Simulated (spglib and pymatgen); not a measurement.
SmBO$_{3}$: one structure

Space group P-1 (No. 2); a = 6.239 Å, b = 6.490 Å, c = 6.494 Å, α = 93.08°, β = 107.93°, γ = 107.56°

```csv
atom,site,symmetry,x,y,z
Sm,2i,1,0.5620,0.2821,0.1865
Sm,2i,1,0.0585,0.8457,0.2712
B,2i,1,0.0228,0.2867,0.2403
B,2i,1,0.5096,0.2290,0.7234
O,2i,1,0.5455,0.2336,0.5285
O,2i,1,0.9104,0.1366,0.3534
O,2i,1,0.0303,0.5254,0.7707
O,2i,1,0.1501,0.2176,0.1281
O,2i,1,0.6218,0.6655,0.2032
O,2i,1,0.3746,0.8841,0.1278
```

Task: Which lines does a powder of this crystal give with Co Kα radiation (λ = 1.79026 Å)?

Result: Simulated powder pattern, Co Kα, λ = 1.79026 Å (kinematic, ideal powder, no thermal factors, no anomalous dispersion; the 30 strongest lines at most, above 1 %, up to 2θ = 90°):

```csv
2θ (°),I/Imax (%),hkl
16.86,15,(010)
20.34,12,(-1 0 1)
24.19,100,(-1 1 1)
28.70,25,(1 1 -1)
28.83,77,(1 -1 1)
29.03,45,(110)
34.10,46,(020)
34.15,70,(002)
35.32,31,(-2 0 1)
35.63,37,(0 -2 1)
36.79,15,(-1 2 1)
37.34,48,(200)
37.46,25,(1 1 -2)
40.78,11,(021)
40.81,15,(012)
41.51,33,(2 -2 0)
46.53,13,(201)
48.94,13,(-1 0 3)
48.98,16,(1 -3 0)
51.01,13,(-3 1 1)
53.83,12,(3 -1 0)
54.41,13,(-3 1 2)
56.90,22,(2 2 -1)
58.42,14,(0 -2 3)
59.72,14,(2 -2 2)
59.78,18,(1 -3 2)
60.35,12,(202)
62.03,12,(-2 3 2)
62.33,17,(-1 2 3)+(-1 3 2)
63.72,12,(1 3 -2)
```

Coordinates from mp-8627 of the Materials Project (computed, not measured). Worked out with spglib and pymatgen to 0.01 Å.
